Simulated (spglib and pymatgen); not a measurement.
# Na$_{2}$S: a form to analyse

```cif
data_Na8S4
_chemical_formula_sum 'Na8 S4'
_space_group_name_H-M_alt 'Pnma'
_space_group_IT_number 62
_space_group_name_Hall '-P 2ac 2n'
_cell_length_a 7.06397
_cell_length_b 4.29268
_cell_length_c 8.31111
_cell_angle_alpha 90.000
_cell_angle_beta 90.000
_cell_angle_gamma 90.000
loop_
_space_group_symop_operation_xyz
  'x, y, z'
  '-x, -y, -z'
  '-x+1/2, -y, z+1/2'
  'x+1/2, y, -z+1/2'
  'x+1/2, -y+1/2, -z+1/2'
  '-x+1/2, y+1/2, z+1/2'
  '-x, y+1/2, -z'
  'x, -y+1/2, z'
loop_
_atom_site_label
_atom_site_type_symbol
_atom_site_symmetry_multiplicity
_atom_site_Wyckoff_symbol
_atom_site_fract_x
_atom_site_fract_y
_atom_site_fract_z
_atom_site_occupancy
Na1 Na 4 c 0.14498 0.25000 0.42706 1
Na2 Na 4 c 0.02103 0.25000 0.83204 1
S1 S 4 c 0.25311 0.25000 0.11234 1
```

List the strongest reflections for Cu Kα radiation (λ = 1.54184 Å).

Simulated powder pattern, Cu Kα, λ = 1.54184 Å (kinematic, ideal powder, no thermal factors, no anomalous dispersion; the 30 strongest lines at most, above 1 %, up to 2θ = 90°):

```
2θ (°)  I/Imax (%)    hkl
------  ----------  -----
23.32           10  (011)
24.86           15  (102)
25.21          8.3  (200)
26.56           11  (111)
32.56           67  (112)
32.84           24  (210)
33.29           12  (202)
34.61          100  (211)
34.78           18  (103)
38.68           50  (013)
39.79           18  (301)
40.82           18  (113)
41.42          7.5  (203)
42.10           47  (020)
43.56           15  (004)
44.21           27  (302)
45.26           18  (311)
46.74           22  (213)
54.70          5.3  (222)
55.72          8.2  (123)
59.31          9.8  (321)
62.18          9.3  (024)
62.69           18  (322)
63.53           13  (314)
70.93          5.4  (132)
71.17           14  (511)
72.12          9.5  (231)
73.09          8.2  (315)
74.66          6.0  (033)
88.44          5.1  (226)
```

Structure: Materials Project mp-556978, relaxed with DFT. Worked out with spglib and pymatgen to 0.01 Å.
